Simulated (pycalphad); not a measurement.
An equivalent pycalphad script:

```python
from pycalphad import Database, equilibrium, calculate, variables as v
import numpy as np
db = Database('COST507.tdb')
comps = ['AL', 'TI', 'VA']
phases = ['AL11TI5', 'AL2TI', 'AL3M_D022', 'ALM_D019', 'ALTI', 'BCC_A2', 'FCC_A1', 'HCP_A3', 'LIQUID']
eq = equilibrium(db, comps, phases, {v.X('TI'): 0.0084, v.T: np.arange(1850, 499, -50), v.P: 101325, v.N: 1}, output=['HM', 'SM'])
```

Source of the numbers: pycalphad with the COST 507 light-alloy database (1999); pressure 1 atm. These are 1990s assessments: newer ones move some temperatures and phases. Amounts are mole fractions of atoms. Kinetics are ignored, which matters at the lower temperatures.

Results at three of the temperatures:

```
T = 650.00 K, P = 101325 Pa, N = 1 mol of atoms
G = -23407 J/mol, H = 8189 J/mol, S = 48.61 J/(mol K)  (SER reference)
chemical potentials (J/mol): Al -22381, Ti -144612
phase             fraction      x(Al)      x(Ti)
FCC_A1              0.9699     0.9991   0.000907
AL3M_D022           0.0301     0.7500     0.2500
```

```
T = 600.00 K, P = 101325 Pa, N = 1 mol of atoms
G = -21034 J/mol, H = 6755 J/mol, S = 46.31 J/(mol K)  (SER reference)
chemical potentials (J/mol): Al -19993, Ti -143927
phase             fraction      x(Al)      x(Ti)
FCC_A1              0.9684     0.9995   0.000516
AL3M_D022           0.0316     0.7500     0.2500
```

```
T = 500.00 K, P = 101325 Pa, N = 1 mol of atoms
G = -16649 J/mol, H = 3986 J/mol, S = 41.27 J/(mol K)  (SER reference)
chemical potentials (J/mol): Al -15579, Ti -142921
phase             fraction      x(Al)      x(Ti)
FCC_A1              0.9669     0.9999   0.000119
AL3M_D022           0.0331     0.7500     0.2500
```

Changes of the phase set, refined by bisection:

```json
[
 {"T (K)": "1188.8", "phases above": "liquid", "phases below": "AL3M_D022 + liquid"},
 {"T (K)": "938.0", "phases above": "AL3M_D022 + liquid", "phases below": "AL3M_D022 + fcc"}
]
```

Database names, with the compositions (at.%) that they take in these runs: AL3M_D022: Al 75 Ti 25. FCC_A1 is fcc.
